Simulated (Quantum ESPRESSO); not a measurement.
Worked example: self-consistent single point of BP (R3m, 2 atoms in the cell) in Quantum ESPRESSO.

Method of the run: PBE, SSSP 1.1.2 efficiency (PBE) pseudopotentials (plane waves; Quantum ESPRESSO).

```
BP
1.0
    1.61316    -0.93136     2.63428
    0.00000     1.86271     2.63428
   -1.61316    -0.93136     2.63428
B P
1 1
Direct
  0.00633   0.00633   0.00633
  0.25000   0.25000   0.25000
```

Reference input (self-consistent single point, DFT, PBE, plane waves, SSSP 1.1.2 efficiency (PBE) pseudopotentials): ecutwfc = 40 Ry; ecutrho = 320 Ry; occupations = smearing; smearing = fermi-dirac; degauss = 0.0036749 Ry; potentials = {B: b_pbe_v1.4.uspp.F.UPF, P: P.pbe-n-rrkjus_psl.1.0.0.UPF}; K_POINTS = automatic 5 5 5 0 0 0; conv_thr = 1e-10 Ry; mixing_beta = 0.4. This run's input differs from it in these lines:

```diff
@@ -15,4 +15,4 @@
    ntyp = 2
-   ecutwfc = 40
-   ecutrho = 320
+   ecutwfc = 80
+   ecutrho = 640
    occupations = 'smearing'
```

The program printed (abridged):

```
     Self-consistent Calculation

     iteration #  1     ecut=    80.00 Ry     beta= 0.40

---- Real-time Memory Report at c_bands before calling an iterative solver
           189 MiB given to the printing process from OS
            37 MiB allocation reported by mallinfo(arena+hblkhd)
------------------

     total energy              =     -20.48232940 Ry
     estimated scf accuracy    <       0.15582001 Ry

     iteration #  2     ecut=    80.00 Ry     beta= 0.40

---- Real-time Memory Report at c_bands before calling an iterative solver
           220 MiB given to the printing process from OS
   [... lines left out ...]

---- Real-time Memory Report at c_bands before calling an iterative solver
           223 MiB given to the printing process from OS
            78 MiB allocation reported by mallinfo(arena+hblkhd)
------------------

     total energy              =     -20.49493042 Ry
     estimated scf accuracy    <          2.1E-10 Ry

     iteration # 11     ecut=    80.00 Ry     beta= 0.40

---- Real-time Memory Report at c_bands before calling an iterative solver
           224 MiB given to the printing process from OS
            78 MiB allocation reported by mallinfo(arena+hblkhd)
------------------
     End of self-consistent calculation

     the Fermi energy is     9.7285 ev

!    total energy              =     -20.49493042 Ry
     estimated scf accuracy    <          2.8E-11 Ry
     smearing contrib. (-TS)   =      -0.00000017 Ry
     internal energy E=F+TS    =     -20.49493025 Ry

     convergence has been achieved in  11 iterations

     Forces acting on atoms (cartesian axes, Ry/au):

     atom    1 type  1   force =     0.00000000    0.00000000   -0.03959595
     atom    2 type  2   force =     0.00000000    0.00000000    0.03959595

     Total force =     0.055997     Total SCF correction =     0.000000

          total   stress  (Ry/bohr**3)                   (kbar)     P=       -9.02
  -0.00015832  -0.00000000  -0.00000000          -23.29       -0.00       -0.00
   0.00000000  -0.00015832  -0.00000000            0.00      -23.29       -0.00
   0.00000000  -0.00000000   0.00013266            0.00       -0.00       19.51

   JOB DONE.
```

The run converged in 11 iterations. Against the reference run the free energy drops by 3.0 meV/atom, the pressure hardly changes (-0.89 to -0.90 GPa), the largest force moves little (1.019 to 1.018 eV/Å) and the gap on the mesh stays at 1.020 eV.

The starting cell has typed, rounded lattice constants, without a prior relaxation at this level. Its lattice was rescaled by up to half a per cent. One atom was moved a little off its site on purpose. Forces in this geometry exceed 1 eV/Å.
